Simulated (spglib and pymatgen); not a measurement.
Space group Pnma (No. 62); a = 5.894 Å, b = 8.337 Å, c = 5.920 Å, α = β = γ = 90.00°

| atom | site | symmetry | x | y | z |
|---|---|---|---|---|---|
| K | 4c | .m. | 0.4905 | 0.2500 | 0.4979 |
| Mn | 4b | -1 | 0.0000 | 0.0000 | 0.5000 |
| F | 8d | 1 | 0.2346 | 0.0226 | 0.2346 |
| F | 4c | .m. | 0.0036 | 0.2500 | 0.5436 |

Task: What layers does a cut along (001) meet, and what is the surface unit cell?

Result: Surface mesh 5.894 Å × 8.337 Å, angle 90.0°, area 49.13 Å². The stacking repeats (up to a lateral shift) every 5.920 Å. Layers (atoms within 0.1 Å grouped), per mesh:

| layer | height (Å) | atoms | formal charge | gap to next (Å) |
|---|---|---|---|---|
| 1 | 0.00 | F2 | -2 | 0.18 |
| 2 | 0.18 | F2 | -2 | 1.13 |
| 3 | 1.31 | F | -1 | 0.26 |
| 4 | 1.57 | K2 Mn2 | +6 | 0.26 |
| 5 | 1.83 | F | -1 | 1.13 |
| 6 | 2.96 | F2 | -2 | 0.18 |
| 7 | 3.14 | F2 | -2 | 1.13 |
| 8 | 4.27 | F | -1 | 0.26 |
| 9 | 4.53 | K2 Mn2 | +6 | 0.26 |
| 10 | 4.79 | F | -1 | 1.13 |

With formal charges K +1, Mn +2, F -1: the layers are charged, but a repeat unit that starts at layer 7 has no dipole, Tasker type II (non-polar for that cut).

The structure is the DFT-relaxed one (GGA, GGA+U or r2SCAN) of Materials Project entry mp-558046. Analysis: spglib and pymatgen, 0.01 Å.
